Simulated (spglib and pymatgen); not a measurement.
Hf2P2SO12 in Cc

Space group Cc (No. 9); a = 15.4100 Å, b = 8.8829 Å, c = 9.2160 Å, α = 90.00°, β = 124.02°, γ = 90.00°

```tsv
atom	site	symmetry	x	y	z
Hf	4a	1	0.1076	0.2517	0.0682
Hf	4a	1	0.3968	0.7395	0.4319
P	4a	1	0.0019	0.0376	0.2511
P	4a	1	0.1436	0.6069	0.2499
S	4a	1	0.3564	0.1049	0.2498
O	4a	1	0.0687	0.0628	0.9125
O	4a	1	0.4477	0.1752	0.4066
O	4a	1	0.1402	0.6348	0.4120
O	4a	1	0.4308	0.4380	0.0886
O	4a	1	0.0454	0.6767	0.0873
O	4a	1	0.3577	0.1299	0.0934
O	4a	1	0.0702	0.1388	0.2191
O	4a	1	0.1442	0.4365	0.2201
O	4a	1	0.2615	0.1734	0.2262
O	4a	1	0.4297	0.6383	0.2762
O	4a	1	0.3542	0.0583	0.7770
O	4a	1	0.2434	0.6785	0.2804
```

Question: Decompose the zone-centre vibrations into irreducible representations and say which are IR or Raman active.

Answer: Point group m, 34 atoms in the primitive cell, 102 modes. Γ = 51A' + 51A''. Acoustic: 2A' + A''. IR active: 49A' + 50A''. Raman active: 49A' + 50A''. Silent: none. (Labels as in phonopy's character tables, standard setting.)

Question: Can this crystal be polar, piezoelectric or chiral, and how many independent tensor components has it?

Answer: 
| Quantity | Value |
|---|---|
| Point group | m |
| Centre of inversion | no |
| Chiral (Sohncke) group | no |
| Spontaneous polarisation | allowed, components x, z |
| Dielectric tensor | 4 independent; non-zero ε11, ε22, ε33, ε13 |
| Piezoelectric tensor | 10 independent; non-zero d11, d12, d13, d15, d24, d26, d31, d32, d33, d35 |
| Elastic tensor | 13 independent; non-zero C11, C12, C13, C15, C22, C23, C25, C33, C35, C44, C46, C55, C66 |

(Cartesian frame: b along y, a along x; Voigt indices.)

Coordinates from mp-2713179 of the Materials Project (computed, not measured). By spglib and pymatgen, symprec 0.01 Å.
